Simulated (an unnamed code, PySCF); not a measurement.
System: Si₂H₅, net charge -1, singlet state. It need not be the lowest isomer of its formula. Whether it binds its extra electron was not tested at this geometry. 
Geometry from a B3LYP-D3(BJ)/def2-TZVP (unnamed code) optimisation:
```xyz
7

Si    -0.0025     0.2060     1.2648
Si     0.0003    -0.0717    -1.0945
H     -1.1137    -0.8368     1.4581
H      1.1454    -0.7965     1.4561
H      0.0239    -1.4314    -1.7538
H     -1.1840     0.5713    -1.7716
H      1.1597     0.6131    -1.7737
```
Charge -1, spin multiplicity 1.

Total electronic energies in hartree. Cores are frozen in the correlated levels unless marked. Spin-orbit coupling is left out. Non-relativistic. CBS(X,Y): correlation extrapolated as X^-3; Hartree-Fock from the larger set. [CCSD(T)-MP2]/basis is that difference in the basis named.

```json
[
 {"level": "HF/def2-TZVPD", "program": "PySCF", "energy (Eh)": "-580.76662"},
 {"level": "RI-HF/aug-cc-pV(Q+d)Z", "program": "unnamed code", "energy (Eh)": "-580.78487"},
 {"level": "SVWN5/def2-TZVPD", "program": "unnamed code", "energy (Eh)": "-579.64791"},
 {"level": "r2SCAN/def2-TZVPD", "program": "unnamed code", "energy (Eh)": "-581.94897"},
 {"level": "B97M-V/def2-TZVPD", "program": "unnamed code", "energy (Eh)": "-581.86629"},
 {"level": "B3LYP-D3(BJ)/def2-TZVPD", "program": "unnamed code + dftd3", "energy (Eh)": "___"},
 {"level": "PBE0/6-31G*", "program": "unnamed code", "energy (Eh)": "___"},
 {"level": "r2SCAN0-D4/def2-TZVPD", "program": "unnamed code + dftd4", "energy (Eh)": "-581.94315"},
 {"level": "PW6B95-D4/def2-TZVPD", "program": "PySCF + dftd4", "energy (Eh)": "___"},
 {"level": "MN15/def2-TZVPD", "program": "PySCF", "energy (Eh)": "-581.77898"},
 {"level": "HSE06/def2-TZVPD", "program": "unnamed code", "energy (Eh)": "-581.74360"},
 {"level": "LC-wPBE-D3(BJ)/def2-TZVPD", "program": "unnamed code + dftd3", "energy (Eh)": "-581.82805"},
 {"level": "B2GP-PLYP-D4/def2-TZVPD", "program": "unnamed code + dftd4", "energy (Eh)": "-581.66668"},
 {"level": "RI-MP2/aug-cc-pV(T+d)Z", "program": "unnamed code", "energy (Eh)": "-581.06306"},
 {"level": "RI-MP2/def2-TZVPPD", "program": "unnamed code", "energy (Eh)": "-581.04729"},
 {"level": "RI-MP2/def2-QZVPP", "program": "unnamed code", "energy (Eh)": "-581.08264"},
 {"level": "RI-MP2/def2-QZVPPD", "program": "unnamed code", "energy (Eh)": "-581.08353"},
 {"level": "SCS-MP2/aug-cc-pV(D+d)Z", "program": "unnamed code", "energy (Eh)": "-581.00999"},
 {"level": "CCSD/6-31G", "program": "unnamed code", "energy (Eh)": "-580.78174"},
 {"level": "CCSD/aug-cc-pV(T+d)Z", "program": "unnamed code", "energy (Eh)": "-581.10936"},
 {"level": "CCSD/def2-TZVPPD", "program": "unnamed code", "energy (Eh)": "-581.09455"},
 {"level": "RI-MP2/CBS(aug-cc-pV(T+d)Z,aug-cc-pV(Q+d)Z)+[CCSD(T)-MP2]/aug-cc-pV(D+d)Z", "program": "unnamed code", "energy (Eh)": "-581.1578"},
 {"level": "RI-MP2/CBS(aug-cc-pV(T+d)Z,aug-cc-pV(Q+d)Z)+[CCSD(T)-MP2]/aug-cc-pV(T+d)Z", "program": "unnamed code", "energy (Eh)": "-581.1568"}
]
```

### Question
Some entries are withheld; supply them.

### Answer

- B3LYP-D3(BJ)/def2-TZVPD, energy (Eh): -582.06759
- PBE0/6-31G*, energy (Eh): -581.69795
- PW6B95-D4/def2-TZVPD, energy (Eh): -582.53709
